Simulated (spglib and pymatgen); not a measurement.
## TmTl$_{3}$ structure problem

```yaml
crystal:
  lattice:
    - [4.69517, 0.00000, 0.00000]
    - [0.00000, 4.69517, 0.00000]
    - [0.00000, 0.00000, 4.69517]
  atoms:
    - { symbol: Tm, position: [0.00000, 0.00000, 0.00000] }
    - { symbol: Tl, position: [0.50000, 0.50000, 0.00000] }
    - { symbol: Tl, position: [0.00000, 0.50000, 0.50000] }
    - { symbol: Tl, position: [0.50000, 0.00000, 0.50000] }
```

Question: Give the reciprocal lattice vectors (with 2π) and the volume of the Brillouin zone.

Answer: rows in 1/Å:
```
1.3382  0.0000  0.0000
0.0000  1.3382  0.0000
0.0000  0.0000  1.3382
```

Zone volume 2.397 Å⁻³.

Question: Reduce the Γ-centred 10×10×10 Monkhorst–Pack mesh by symmetry and time reversal: how many points are left?

Answer: 56 of 1000.

Structure: Materials Project mp-817, relaxed with DFT. (spglib and pymatgen; tolerance 0.01 Å.)
